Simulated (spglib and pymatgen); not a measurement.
## Rb4SiO4 in P2₁/c

Space group P2₁/c (No. 14); a = 10.965 Å, b = 6.602 Å, c = 10.665 Å, α = γ = 90.00°, β = 112.87°

```csv
atom,site,symmetry,x,y,z
Rb,4e,1,0.0740,0.9217,0.2121
Rb,4e,1,0.1493,0.3762,0.0702
Rb,4e,1,0.3785,0.1753,0.3955
Rb,4e,1,0.5888,0.1722,0.2186
Si,4e,1,0.7611,0.1209,0.0152
O,4e,1,0.9009,0.2182,0.0191
O,4e,1,0.2074,0.4889,0.3434
O,4e,1,0.3106,0.0258,0.1208
O,4e,1,0.6594,0.3117,0.0076
```

How many optical modes are there at Γ, of which symmetry, and which show in IR and Raman spectra?

Point group 2/m, 36 atoms in the primitive cell, 108 modes. Γ = 27Ag + 27Bg + 27Au + 27Bu. Acoustic: Au + 2Bu. IR active: 26Au + 25Bu. Raman active: 27Ag + 27Bg. Silent: none. (Labels as in phonopy's character tables, standard setting.)

Structure: Materials Project mp-768813, relaxed with DFT. (spglib and pymatgen; tolerance 0.01 Å.)
